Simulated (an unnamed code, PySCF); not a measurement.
Isomers of C3H6OSi: 1 is C1=CO[SiH2]C1, 2 is CC#C[SiH2]O; one conformer of each (the lowest of an xTB search), B3LYP-D3(BJ)/def2-TZVP minima.
Isomer 1 (charge 0, multiplicity 1):
```xyz
11

C      1.04607    -0.66040    -0.07658
C      1.31323     0.61877    -0.33513
O      0.28857     1.53937    -0.30510
Si    -1.15176     0.74674     0.08097
C     -0.40307    -0.98344     0.23383
H      1.81848    -1.41647    -0.08875
H      2.27932     1.04014    -0.57574
H     -1.71429     1.30932     1.32824
H     -2.12964     0.92260    -1.01514
H     -0.52214    -1.41744     1.22987
H     -0.82478    -1.69918    -0.47647
```
Isomer 2 (charge 0, multiplicity 1):
```xyz
11

C      2.4168     0.3182    -0.3296
C      1.0252     0.0100    -0.0542
C     -0.1324    -0.2502     0.1801
Si    -1.8773    -0.6410     0.5161
O     -2.7143     0.6892     1.0192
H      3.0783    -0.2702     0.3098
H      2.6237     1.3748    -0.1463
H      2.6675     0.0995    -1.3697
H     -1.9847    -1.6145     1.6178
H     -2.4597    -1.2063    -0.7230
H     -2.6431     1.4905     0.4946
```

No zero-point or thermal terms.

Rows in 6-31G* carry no dispersion term and start afresh at each structure (6-31G* with six Cartesian d functions).

Programs: unnamed code; PySCF for 6-31G* rows, the dispersion terms. Values without a source in brackets are computed.

**Question.** What electronic energy of isomer 2 less that of isomer 1 does revPBE/def2-TZVPP give?

**Answer.** 8.2 kcal/mol

**Question.** Predict the electronic energy of isomer 2 less that of isomer 1 from PBE0-D4/def2-TZVPP.

**Answer.** 13.2 kcal/mol

**Question.** Predict the electronic energy of isomer 2 less that of isomer 1 from BP86/6-31G*.

**Answer.** 16.7 kcal/mol
